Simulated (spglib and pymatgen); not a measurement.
```yaml
crystal:
  lattice:
    - [0.00000, 10.64682, 3.69894]
    - [3.53767, 0.00000, 3.69894]
    - [3.53767, 10.64682, 0.00000]
  atoms:
    - { symbol: Na, position: [0.66589, 0.28437, 0.17827] }
    - { symbol: Na, position: [0.28437, 0.66589, 0.87147] }
    - { symbol: Na, position: [0.37853, 0.07173, 0.96563] }
    - { symbol: Na, position: [0.07173, 0.37853, 0.58411] }
    - { symbol: Zn, position: [0.24891, 0.24891, 0.75109] }
    - { symbol: Zn, position: [0.49891, 0.49891, 0.00109] }
    - { symbol: Si, position: [0.22780, 0.81948, 0.60616] }
    - { symbol: Si, position: [0.81948, 0.22780, 0.34656] }
    - { symbol: Si, position: [0.90344, 0.64384, 0.43052] }
    - { symbol: Si, position: [0.64384, 0.90344, 0.02220] }
    - { symbol: O, position: [0.31065, 0.90001, 0.65519] }
    - { symbol: O, position: [0.90001, 0.31065, 0.13415] }
    - { symbol: O, position: [0.11585, 0.59481, 0.34999] }
    - { symbol: O, position: [0.59481, 0.11585, 0.93935] }
    - { symbol: O, position: [0.92026, 0.96248, 0.84116] }
    - { symbol: O, position: [0.96248, 0.92026, 0.27610] }
    - { symbol: O, position: [0.97390, 0.40884, 0.28752] }
    - { symbol: O, position: [0.40884, 0.97390, 0.32974] }
    - { symbol: O, position: [0.25409, 0.50189, 0.58857] }
    - { symbol: O, position: [0.50189, 0.25409, 0.65545] }
    - { symbol: O, position: [0.59455, 0.66143, 0.74811] }
    - { symbol: O, position: [0.66143, 0.59455, 0.99591] }
```

Compute the reciprocal basis b1, b2, b3 (a_i·b_j = 2π δ_ij).

rows in 1/Å:
```
-0.8880   0.2951   0.8493
 0.8880  -0.2951   0.8493
 0.8880   0.2951  -0.8493
```

Zone volume 0.8902 Å⁻³.

How many irreducible k-points remain of a Γ-centred 7×7×7 mesh, with time reversal?

64 of 343.

Coordinates from mp-6675 of the Materials Project (computed, not measured). Worked out with spglib and pymatgen to 0.01 Å.
